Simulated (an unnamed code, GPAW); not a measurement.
# 1T-HfSeTe monolayer in an electric field

How does 1T-HfSeTe monolayer screen a perpendicular field?

Method: unnamed-code plane waves; layer without images along its normal, relaxation of atoms and in-plane cell, in the first sound run; inputs show where later runs differ, in GPAW 26.7.0 and the unnamed code.

## Step 1: Starting point

The cell holds 3 atoms: 1 Te, 1 Hf and 1 Se. Cell: a = 3.865 Å, b = 3.865 Å, c = 17.651 Å, α = 90.0°, β = 90.0°, γ = 120.0°. Vacuum lies along c.

## Step 2: Relaxing the atoms

Forces are removed first; all later runs use this geometry.

input.yaml reads:

```yaml
crystal:
  lattice:
    - [3.865, 0.0, 0.0]
    - [-1.9325, 3.3471881856, 0.0]
    - [0.0, 0.0, 17.6505786945]
  atoms:
    - { symbol: Te, position: [0.6666666667, 0.3333333333, 0.3965875636] }
    - { symbol: Hf, position: [0.0, 0.0, 0.5080593062] }
    - { symbol: Se, position: [0.3333333333, 0.6666666667, 0.6034124364] }
  periodic: [true, true, false]
kpoints:
  mp_grid: { grid: [9, 9, 1] }
hamiltonian:
  xc: pbe
scf:
  occupations: { method: fermi_dirac, width: 0.05 }
relax:
  f_tol: 0.01
  max_steps: 90
  cell: {}
```

Started as:

```
$ dft run input.yaml --threads 4 --pin off --max-ram 8192MiB --backend cpu --events-out ev --progress --plain --runs-dir out
```

Numbers of over 12 decimals in the logs are rounded to 6 here.

Log:

```text
Warning: crystal.periodic: the lattice vector that does not repeat stood 0.000° off the slab's normal, 17.651 Å along it as the deck builds it. The run solves the slab on a vector along the normal, 31.101 Å long, with every atom where it was (on the deck's vector they left 14.00 Å outside them, and the widest stretch free of ions among them is 1.97 Å). A fractional position that the run reports is one of the run's ce [...]
crystal.periodic: the lattice vector that does not repeat stood 0.000° off the slab's normal, 17.651 Å along it as the deck builds it. The run solves the slab on a vector along the normal, 31.101 Å long, with every atom where it was (on the deck's vector they left 14.00 Å outside them, and the widest stretch free of ions among them is 1.97 Å). A fractional position that the run reports is one of the run's cell, which [...]
Engine: dft, x86_64-unknown-linux-gnu
Pseudopotentials: kind: paw
Pseudopotential: Te, paw, valence charge 16, recommended cutoff 420 eV (normal), Te.paw
Pseudopotential: Hf, paw, valence charge 26, recommended cutoff 420 eV (normal), Hf.paw
Pseudopotential: Se, paw, valence charge 16, recommended cutoff 420 eV (normal), Se.paw
Functional definition: PBE
  parameter kappa = 0.804
  parameter beta = 0.066725
  exchange = pbe_x(kappa = kappa, mu = beta*pi^2/3)
  correlation = pbe_c(beta = beta)
Crystal: 3 atoms, lattice volume = 402.352 Å³
Basis set: ecut = 420 eV, 7891 PW (Γ), exchange–correlation on 54×54×432 points (8 copies of the dense FFT grid, shifted against one another)
Bands: 35, of which v1, the nominal top of the filled ones, is band 29 counted from 1 (28 counted from 0)
Symmetry: 6 space group operations
Space group: P3m1 (ITA 156), of the structure as read, at distance tolerance 7.4e-5 Å
k-points: 12 of 81 (time reversal used)
Non-local potential: Te, projectors of the file, l = 0: 2, l = 1: 2, l = 2: 2, l = 3: 2
Non-local potential: Hf, projectors of the file, l = 0: 3, l = 1: 2, l = 2: 2, l = 3: 3
Non-local potential: Se, projectors of the file, l = 0: 2, l = 1: 2, l = 2: 3, l = 3: 1
PAW form: soft (Blöchl's): semilocal exchange-correlation on the pseudo side does not see the compensation charge
PAW one-centre angular grid: Te, 590 points (default); XC on 64 Gauss nodes
PAW one-centre angular grid: Hf, 590 points (default); XC on 64 Gauss nodes
PAW one-centre angular grid: Se, 590 points (default); XC on 64 Gauss nodes
Initial density: superposition of atomic densities (neutral atoms: chi_scale 0, normalization atom), corrected by the library's trained network
Initial wavefunctions: pseudopotential atomic-orbital guess
Functional: x = pbe(κ = 0.804, μ = 0.219515), c = pbe(β = 0.066725)
SCF iter   1: F=—  HF=-28173.419567 eV  |F-HF|=—  |Δ(HF+E_count)|=         —  Δρ=1.58e-3  dr2=1.71e-1  ethr=1.77e-3  ⟨swp⟩=13.3  Hψ=2362  notcnv=0  defer=1
preconditioner: auto → LDOS  [insulator: Δε(μ)=0.194 eV  Ē_g=11.561 eV  σ=0.050 eV  W_gap=0.61  n_scr=60 (ndim 8)  ℏωp=10.1 eV  f_vac=0.765  D(μ)=0.83/eV (n_scr^D=6)  ε∞_Penn≈1.8  β→1.0]
SCF iter   2: F=—  HF=-28173.462475 eV  |F-HF|=—  |Δ(HF+E_count)|=   4.29e-2  Δρ=3.28e-3  dr2=6.35e-1  ethr=2.95e-4  ⟨swp⟩=5.0  Hψ=986  notcnv=0  defer=11  recentre
SCF iter   3: F=—  HF=-28173.406358 eV  |F-HF|=—  |Δ(HF+E_count)|=   5.61e-2  Δρ=4.04e-4  dr2=5.34e-3  ethr=2.95e-4  ⟨swp⟩=4.2  Hψ=628  notcnv=0  defer=11
SCF iter   4: F=—  HF=-28173.406260 eV  |F-HF|=—  |Δ(HF+E_count)|=   9.82e-5  Δρ=2.60e-4  dr2=8.49e-4  ethr=9.21e-6  ⟨swp⟩=3.1  Hψ=844  notcnv=0  defer=11
SCF iter   5: F=—  HF=-28173.406128 eV  |F-HF|=—  |Δ(HF+E_count)|=   1.32e-4  Δρ=6.27e-5  dr2=2.32e-5  ethr=1.46e-6  ⟨swp⟩=2.8  Hψ=716  notcnv=0  defer=11
SCF iter   6: F=—  HF=-28173.406209 eV  |F-HF|=—  |Δ(HF+E_count)|=   8.11e-5  Δρ=3.54e-5  dr2=1.24e-5  ethr=4.00e-8  ⟨swp⟩=3.3  Hψ=934  notcnv=0  defer=11
SCF iter   7: F=—  HF=-28173.406207 eV  |F-HF|=—  |Δ(HF+E_count)|=   1.55e-6  Δρ=1.00e-5  dr2=6.67e-7  ethr=2.14e-8  ⟨swp⟩=2.8  Hψ=773  notcnv=0  defer=11
SCF iter   8: F=-28173.406208 eV  HF=-28173.406208 eV  |F-HF|=9.77e-9  |Δ(HF+E_count)|=   3.51e-7  Δρ=3.14e-6  dr2=3.79e-8  ethr=1.72e-10  ⟨swp⟩=7.6  Hψ=2105  notcnv=0
SCF 1 converged in 8 iterations: F = -28173.406208 eV  dr2 = 3.79e-8
  greatest PAW one-centre occupation: 1.000 electrons in one spin orbital (limit 2), on the Se atom at site 2 (counted from 0), in its partial waves of l = 2
relax step   1: F+E_penalty+E_count = -28173.40620784 eV  Δ(F+E_penalty+E_count) = +0.000e0 eV  max|allowed force component| = 1.588e0 eV/Å  Δτ_max = 0.0000 Å  P = -2.412 N/m  Ω = 402.352 Å³  fix = [c, alpha, beta]  reactions: c -0.000 N/m  (8 SCF iters, dr2 threshold 1.00e-7 eV, accepted)
Crystal: 3 atoms, lattice volume = 400.434 Å³
Basis set: ecut = 420 eV, 7855 PW (Γ), exchange–correlation on 54×54×432 points (8 copies of the dense FFT grid, shifted against one another)
Initial density: handed on by an earlier stage of this run
Initial wavefunctions: those handed on with the density
iter 1 solved again at ethr=4.56e-4 eV; its pass at ethr=3.10e-3 eV (dr2=2.65e-1 eV) is discarded
SCF iter   1: F=—  HF=-28173.663392 eV  |F-HF|=—  |Δ(HF+E_count)|=         —  Δρ=4.32e-3  dr2=2.67e-1  ethr=4.56e-4  ⟨swp⟩=2.2  Hψ=2362  notcnv=0
preconditioner: auto → LDOS  [insulator: Δε(μ)=0.385 eV  Ē_g=11.863 eV  σ=0.050 eV  W_gap=0.71  n_scr=60 (ndim 8)  ℏωp=10.2 eV  f_vac=0.777  D(μ)=0.74/eV (n_scr^D=4)  ε∞_Penn≈1.7  β→1.0]
SCF iter   2: F=—  HF=-28173.665033 eV  |F-HF|=—  |Δ(HF+E_count)|=   1.64e-3  Δρ=3.93e-3  dr2=3.03e-1  ethr=4.56e-4  ⟨swp⟩=5.0  Hψ=894  notcnv=0  defer=1
SCF iter   3: F=—  HF=-28173.620026 eV  |F-HF|=—  |Δ(HF+E_count)|=   4.50e-2  Δρ=9.10e-4  dr2=2.47e-2  ethr=4.56e-4  ⟨swp⟩=4.1  Hψ=743  notcnv=0  defer=5
SCF iter   4: F=—  HF=-28173.616143 eV  |F-HF|=—  |Δ(HF+E_count)|=   3.88e-3  Δρ=2.95e-4  dr2=3.58e-4  ethr=4.26e-5  ⟨swp⟩=2.8  Hψ=744  notcnv=0  defer=8
SCF iter   5: F=—  HF=-28173.616534 eV  |F-HF|=—  |Δ(HF+E_count)|=   3.91e-4  Δρ=1.71e-4  dr2=1.11e-4  ethr=6.17e-7  ⟨swp⟩=3.2  Hψ=926  notcnv=0  defer=8
SCF iter   6: F=—  HF=-28173.616583 eV  |F-HF|=—  |Δ(HF+E_count)|=   4.94e-5  Δρ=5.61e-5  dr2=1.39e-5  ethr=1.91e-7  ⟨swp⟩=2.8  Hψ=833  notcnv=0  defer=8
SCF iter   7: F=—  HF=-28173.616593 eV  |F-HF|=—  |Δ(HF+E_count)|=   9.50e-6  Δρ=2.16e-5  dr2=1.63e-6  ethr=2.40e-8  ⟨swp⟩=3.2  Hψ=898  notcnv=0  defer=8
SCF iter   8: F=-28173.616593 eV  HF=-28173.616593 eV  |F-HF|=7.03e-8  |Δ(HF+E_count)|=   4.11e-7  Δρ=7.61e-6  dr2=1.60e-7  ethr=5.17e-10  ⟨swp⟩=7.4  Hψ=2089  notcnv=0
SCF 2 converged in 8 iterations: F = -28173.616593 eV  dr2 = 1.60e-7
relax step   2: F+E_penalty+E_count = -28173.61659315 eV  Δ(F+E_penalty+E_count) = -2.104e-1 eV  max|allowed force component| = 3.594e-1 eV/Å  Δτ_max = 0.1949 Å  P = +0.761 N/m  Ω = 400.434 Å³  energy of the carried Pulay correction = +5.921e-5 eV  fix = [c, alpha, beta]  reactions: c +0.000 N/m  (8 SCF iters, dr2 threshold 3.00e-7 eV, accepted)
Crystal: 3 atoms, lattice volume = 402.967 Å³
Basis set: ecut = 420 eV, 7915 PW (Γ), exchange–correlation on 54×54×432 points (8 copies of the dense FFT grid, shifted against one another)
iter 1 solved again at ethr=1.98e-5 eV; its pass at ethr=3.10e-3 eV (dr2=1.15e-2 eV) is discarded
SCF iter   1: F=—  HF=-28173.626937 eV  |F-HF|=—  |Δ(HF+E_count)|=         —  Δρ=8.22e-4  dr2=1.10e-2  ethr=1.98e-5  ⟨swp⟩=2.4  Hψ=2219  notcnv=0
preconditioner: auto → LDOS  [insulator: Δε(μ)=0.406 eV  Ē_g=11.785 eV  σ=0.050 eV  W_gap=0.72  n_scr=60 (ndim 8)  ℏωp=10.1 eV  f_vac=0.774  D(μ)=0.76/eV (n_scr^D=4)  ε∞_Penn≈1.7  β→1.0]
SCF iter   2: F=—  HF=-28173.627118 eV  |F-HF|=—  |Δ(HF+E_count)|=   1.81e-4  Δρ=8.00e-4  dr2=1.29e-2  ethr=1.90e-5  ⟨swp⟩=3.3  Hψ=698  notcnv=0
SCF iter   3: F=—  HF=-28173.625085 eV  |F-HF|=—  |Δ(HF+E_count)|=   2.03e-3  Δρ=1.50e-4  dr2=3.89e-4  ethr=1.90e-5  ⟨swp⟩=2.8  Hψ=584  notcnv=0
SCF iter   4: F=—  HF=-28173.625060 eV  |F-HF|=—  |Δ(HF+E_count)|=   2.50e-5  Δρ=6.12e-5  dr2=4.31e-5  ethr=6.71e-7  ⟨swp⟩=2.9  Hψ=651  notcnv=0
SCF iter   5: F=—  HF=-28173.625137 eV  |F-HF|=—  |Δ(HF+E_count)|=   7.66e-5  Δρ=2.75e-5  dr2=5.16e-6  ethr=7.44e-8  ⟨swp⟩=3.1  Hψ=802  notcnv=0
SCF iter   6: F=-28173.625139 eV  HF=-28173.625138 eV  |F-HF|=6.09e-7  |Δ(HF+E_count)|=   1.35e-6  Δρ=8.25e-6  dr2=2.85e-7  ethr=5.17e-10  ⟨swp⟩=5.8  Hψ=2406  notcnv=0
SCF 3 converged in 6 iterations: F = -28173.625139 eV  dr2 = 2.85e-7
relax step   3: F+E_penalty+E_count = -28173.62513869 eV  Δ(F+E_penalty+E_count) = -8.546e-3 eV  max|allowed force component| = 3.339e-2 eV/Å  Δτ_max = 0.0286 Å  P = -0.055 N/m  Ω = 402.967 Å³  energy of the carried Pulay correction = -1.892e-5 eV  fix = [c, alpha, beta]  reactions: c -0.000 N/m  (6 SCF iters, dr2 threshold 3.00e-7 eV, accepted)
[...]
relax step   4: F+E_penalty+E_count = -28173.62523443 eV  Δ(F+E_penalty+E_count) = -9.574e-5 eV  max|allowed force component| = 3.881e-3 eV/Å  Δτ_max = 0.0032 Å  P = +0.000 N/m  Ω = 403.037 Å³  energy of the carried Pulay correction = -2.108e-5 eV  fix = [c, alpha, beta]  reactions: c +0.000 N/m  (5 SCF iters, dr2 threshold 6.97e-8 eV, accepted)
Initial wavefunctions: pseudopotential atomic-orbital guess (no wavefunctions were taken with the density)
iter 1 solved again at ethr=1.03e-6 eV; its pass at ethr=3.10e-3 eV (dr2=5.97e-4 eV) is discarded
SCF iter   1: F=—  HF=-28173.624358 eV  |F-HF|=—  |Δ(HF+E_count)|=         —  Δρ=3.19e-5  dr2=1.15e-7  ethr=1.03e-6  ⟨swp⟩=5.8  Hψ=4004  notcnv=0
eigensolver tolerance schedule: the retry pair's looser diagonalisation over-reported the residual by 5208.70 of it (diagonalisation noise at an unbounded share of the residual, at the tolerance the schedule requests for it); recorded, not acted on — ethr = c·dr2/N_el stays at c = 1.0e-1
preconditioner: auto → LDOS  [insulator: Δε(μ)=0.406 eV  Ē_g=11.794 eV  σ=0.050 eV  W_gap=0.72  n_scr=60 (ndim 8)  ℏωp=10.1 eV  f_vac=0.774  D(μ)=0.75/eV (n_scr^D=4)  ε∞_Penn≈1.7  β→1.0]
SCF iter   2: F=—  HF=-28173.625258 eV  |F-HF|=—  |Δ(HF+E_count)|=   9.00e-4  Δρ=4.22e-6  dr2=1.66e-7  ethr=1.98e-10  ⟨swp⟩=5.3  Hψ=1465  notcnv=0
SCF iter   3: F=—  HF=-28173.625258 eV  |F-HF|=—  |Δ(HF+E_count)|=   4.20e-8  Δρ=1.72e-6  dr2=8.32e-8  ethr=1.98e-10  ⟨swp⟩=2.8  Hψ=801  notcnv=0
SCF iter   4: F=—  HF=-28173.625257 eV  |F-HF|=—  |Δ(HF+E_count)|=   1.26e-6  Δρ=6.95e-7  dr2=3.41e-9  ethr=1.43e-10  ⟨swp⟩=2.5  Hψ=603  notcnv=0
SCF iter   5: F=—  HF=-28173.625258 eV  |F-HF|=—  |Δ(HF+E_count)|=   1.09e-6  Δρ=1.63e-7  dr2=2.93e-10  ethr=5.89e-12  ⟨swp⟩=3.2  Hψ=941  notcnv=0
SCF iter   6: F=—  HF=-28173.625258 eV  |F-HF|=—  |Δ(HF+E_count)|=   1.54e-7  Δρ=5.08e-8  dr2=1.16e-11  ethr=1.00e-12  ⟨swp⟩=8.5  Hψ=2988  notcnv=0
SCF iter   7: F=-28173.625258 eV  HF=-28173.625258 eV  |F-HF|=1.22e-9  |Δ(HF+E_count)|=   1.72e-8  Δρ=1.30e-8  dr2=4.81e-13  ethr=1.00e-12  ⟨swp⟩=8.2  Hψ=2231  notcnv=0
SCF 5 converged in 7 iterations: F = -28173.625258 eV  dr2 = 4.81e-13
relax step   5: F+E_penalty+E_count = -28173.62525785 eV  Δ(F+E_penalty+E_count) = -2.342e-5 eV  max|allowed force component| = 3.891e-3 eV/Å  Δτ_max = 0.0000 Å  P = +0.002 N/m  Ω = 403.037 Å³  fix = [c, alpha, beta]  reactions: c +0.000 N/m  stress off target by 2.16e-3 N/m on what of the cell is left free  SCF on the basis re-selected at this cell (its energy is not comparable with the rows above)  (7 SCF iters)
basis re-selected at this cell: Δ(F+E_penalty+E_count) = -2.342e-5 eV, ΔP = +0.002 N/m vs the last step (what re-selecting the basis moved, of the pressure what is left beyond the Pulay correction that the steps carried, after the strain that the cell walked since its last selection, with what the two solves' SCF thresholds leave and, on support functions, any second-order correction that the steps lacked; it is no m [...]
SCF converged after 7 iterations
Free energy (F): -28173.625258 eV
Harris-Foulkes:  -28173.625258 eV  (|F-HF|=1.22e-9)
Internal energy: -28173.619201 eV  (E = F + TS)
E sigma→0 (E₀):  -28173.622230 eV
Entropy (-TS):   -0.006057 eV (-2.019 meV/atom)
Fermi energy:    -4.756495 eV
--- Per-component energies (eV) ---
  E_band       = -1697.324483
  E_kinetic    = 718.969337
  E_local      = -156181.102806  (includes V_loc(G=0)·N_el)
  E_nonlocal   = -2150.629119
  E_hartree    = 77558.695186
  E_xc         = -527.618094
  E_vxc        = -467.262695  (∫ρ·V_xc dr)
  E_paw        = -13499.809209  (= ΣΔE_a)
  E_vpaw       = 1265.311061  (= ΣTr[D̂ρ^β])
  E_aug_tail   = -0.000777  (compensation charges beyond the density's cutoff)
  E_ewald      = 65907.876282
  E_smearing   = -0.006057  (= −TS)
  E_closure    = -0.000000  (closes the sum)
  Σ components = -28173.625258   (vs F -28173.625258, Δ=0.00e0)
--- Forces (eV/Å), atoms counted from 1 ---
  atom   1  Te     0.00000000    -0.00000000     0.00389081
  atom   2  Hf    -0.00000000     0.00000000    -0.00355943
  atom   3  Se     0.00000000     0.00000000    -0.00033136
  max |Σ_I F_I| component: 1.16e-8 eV/Å
--- 2D stress c σ (N/m, compression-positive) ---
        0.002158      -0.000000       0.000000
       -0.000000       0.002158       0.000000
        0.000000       0.000000       0.000000
  P = ½ c Tr σ = 0.0022 N/m
--- Relaxed structure (4 steps of the walk, 4 accepted, 1 SCFs on fresh bases) ---
  F+E_penalty+E_count = -28173.62525785 eV   max|allowed force component| = 3.891e-3 eV/Å   (the final SCF, on the basis selected at the relaxed cell)
  cell:  # Å, volume = 403.0370 Å³
    - [3.868289, -2.4341444049607852e-19, 0]
    - [-1.934144, 3.350036, 0]
    - [0, 0, 31.101157]
  atoms:
    - { symbol: Te, position: [0.666667, 0.333333, 0.229467] }
    - { symbol: Hf, position: [3.138551458419236e-19, 0, 0.289389] }
    - { symbol: Se, position: [0.333333, 0.666667, 0.337001] }
```

Elapsed: 11 s, on 4 threads of AMD EPYC 9R14 (Zen 4), shared host; peak memory 0.86 GiB.

Step by step:

```
step  energy less that of the first step (eV)  largest force component (eV/Å)  volume (Å³)
   1                                   0.0000                          1.5878       402.35
   2                                  -0.2104                          0.3594       400.43
   3                                  -0.2189                          0.0334       402.97
   4                                  -0.2190                          0.0039       403.04
  5*                                  -0.2190                          0.0039       403.04
```

Relaxation steps marked * repeat the geometry before them on a plane-wave basis chosen anew for their cell, so energy and pressure can jump there.

The run keeps the 6 symmetry operations that it works with, so distortions that break them were not tested.

```
cell as run  before  after  change
      a (Å)   3.865  3.868  +0.1 %
      b (Å)   3.865  3.868  +0.1 %
```

The atoms that moved most (Å, along periodic axes as changes of fractional coordinates times the final cell, across vacuum about the mean position):

```csv
atom,dx,dy,dz,length
Se3,0.000,0.000,-0.169,0.169
Te1,0.000,0.000,0.137,0.137
Hf2,0.000,0.000,0.033,0.033
```

The relaxed structure:

```
Te Hf Se
1.0
     3.86829    0.00000    0.00000
    -1.93414    3.35004    0.00000
     0.00000    0.00000   31.10116
Te Hf Se
1 1 1
Direct
  0.66667 0.33333 0.22947
  0.00000 0.00000 0.28939
  0.33333 0.66667 0.33700
```

Numbers from this step:

```
free energy         : -28173.6253 eV
smearing term TS    : 0.006057 eV
symmetry operations : 6
```

The relaxation lowered the energy of the cell by 0.219 eV.

## Step 3: Plane waves, PBE

The work function is the vacuum plateau of the electrostatic potential less the Fermi level; a dipole layer lets the two faces have plateaus of their own.

This step: GPAW, PAW setups; slab in vacuum (GPAW 26.7.0).

The cell differs from the one that the last finished run ended in (c 31.101 → 17.344 Å).

run.py reads:

```python
import json
import numpy as np
from ase import Atoms
from gpaw import GPAW, PW

slab = Atoms(
    ['Te', 'Hf', 'Se'],
    positions=[
        [1.93414, 1.11668, 7.00000],
        [0.00000, 0.00000, 8.86363],
        [-0.00000, 2.23336, 10.34443]],
    cell=[[3.86829, -0.0, -0.0], [-1.93414, 3.35004, -0.0], [-0.0, -0.0, 17.3444]],
    pbc=[True, True, False])

slab.calc = GPAW(mode=PW(400), xc='PBE', kpts={'size': (9, 9, 1), 'gamma': True},
                 occupations={'name': 'fermi-dirac', 'width': 0.05}, nbands='140%',
                 convergence={'density': 1e-05}, maxiter=200,
                 poissonsolver={'dipolelayer': 'xy'},
                 symmetry={'tolerance': 1e-3}, txt='slab.txt')
result = {}
energy = slab.get_potential_energy()
fermi = slab.calc.get_fermi_level()
v = slab.calc.get_electrostatic_potential().mean((0, 1)) - fermi
n = slab.calc.get_pseudo_density().mean((0, 1))
L = slab.cell[2, 2]
z = np.arange(len(v)) * L / len(v)
low, high = slab.positions[:, 2].min(), slab.positions[:, 2].max()
below, above = np.interp([low - 4.8, high + 4.8], z, v)
slopes = [np.interp(x, z, np.gradient(v, z)) for x in (low - 4.8, high + 4.8)]
eps = np.array([[slab.calc.get_eigenvalues(k, s) for k in range(len(slab.calc.get_ibz_k_points()))]
                for s in range(slab.calc.get_number_of_spins())]) - fermi
top, bottom = eps[eps < 0].max(), eps[eps > 0].min()
dipole = slab.get_dipole_moment()[2]
print(f'energy {energy:.4f} eV, Fermi level {fermi:.4f} eV, dipole {dipole:.5f} e A')
print(f'potential 4.8 A off the faces, from the Fermi level: lower {below:.4f} eV, upper {above:.4f} eV')
print(f'slope of the potential there: lower {slopes[0]:.5f}, upper {slopes[1]:.5f} eV/A')
print(f'nearest levels on the mesh: {top:.4f} and {bottom:.4f} eV')
print('magnetic moment', round(slab.get_magnetic_moment(), 3))
result.update(energy=energy, fermi=fermi, dipole=dipole, below=below, above=above, slopes=slopes, edges=[top, bottom],
              z=z.tolist(), v=v.tolist(), n=n.tolist(), positions=slab.positions.tolist(),
              forces=slab.get_forces(apply_constraint=False).tolist(), moments=slab.get_magnetic_moments().tolist())
json.dump(result, open('result.json', 'w'))
```

Started as:

```
$ OMP_NUM_THREADS=1 OPENBLAS_NUM_THREADS=1 python run.py
```

Log:

```text
energy -17.4332 eV, Fermi level -0.5713 eV, dipole -0.00235 e A
potential 4.8 A off the faces, from the Fermi level: lower 4.7520 eV, upper 4.7812 eV
slope of the potential there: lower -0.00016, upper 0.00001 eV/A
nearest levels on the mesh: -0.3648 and 0.0486 eV
magnetic moment 0.0
```

This step gave:

| Quantity | Value |
| --- | --- |
| dipole along the normal | -0.002354 e·Å |
| levels nearest the Fermi level on the mesh | -0.3648, 0.04864 eV from the Fermi level |
| upper work function | 4.781 eV |
| lower work function | 4.752 eV |

Electrostatic potential energy of an electron (without an applied field's), less the Fermi level, planar mean against z:

```csv
z (Å),"electrostatic potential energy of an electron (without an applied field's), less the Fermi level, planar mean (eV)"
0.0,4.77
0.5,4.75
1.0,4.75
1.5,4.75
2.0,4.75
2.5,4.75
3.0,4.75
3.5,4.75
4.0,4.74
4.5,4.71
5.0,4.56
5.5,3.95
6.0,1.53
6.5,-6.70
7.0,-16.4
7.5,-8.11
8.0,-3.95
8.5,-11.0
9.0,-15.0
9.5,-7.45
10.0,-10.1
10.5,-12.6
11.0,-0.757
11.5,3.51
12.0,4.51
12.5,4.72
13.0,4.77
13.5,4.78
14.0,4.78
14.5,4.78
15.0,4.78
15.5,4.78
16.0,4.78
16.5,4.78
17.0,4.78
```

The pseudo valence density, planar mean oscillates, so the rows of the table below give means over windows of 1 Å about each position, cut where the curve ends. Its maxima inside the range that stand out by 2 % of the span (Å: e/Å³): 6.4: 0.249, 7.5: 0.306, 8.8: 0.794, 10.7: 0.295. Its minima: 7.1: 0.109, 7.9: 0.282, 10.3: 0.198.

Pseudo valence density, planar mean against z; means over each step:

z (Å), pseudo valence density, planar mean (e/Å³) and a bar:
```
        3      0.000 
        4      0.001 
        5      0.013 #
        6      0.135 ######
        7      0.191 #########
        8      0.340 ################
        9      0.640 ##############################
       10      0.315 ###############
       11      0.195 #########
       12      0.022 #
       13      0.001 
       14      0.000
```

The potential is flat to 1.6e-4 eV/Å where it is read, so the vacuum is wide enough. The geometry is the other program's minimum; here the largest force on a free atom is 0.032 eV/Å.

(Part 1 of 2 ends here.)

[Logs are printed without paths, hosts, clocks, repeated set-up lines and the standing remarks that a program may print on its own settings, such as how far it seeks lower states.]

[Hosts, paths, dates, database ids (printed as entryN), source tags and the programs' standing remarks are cut or masked in the printed files.]
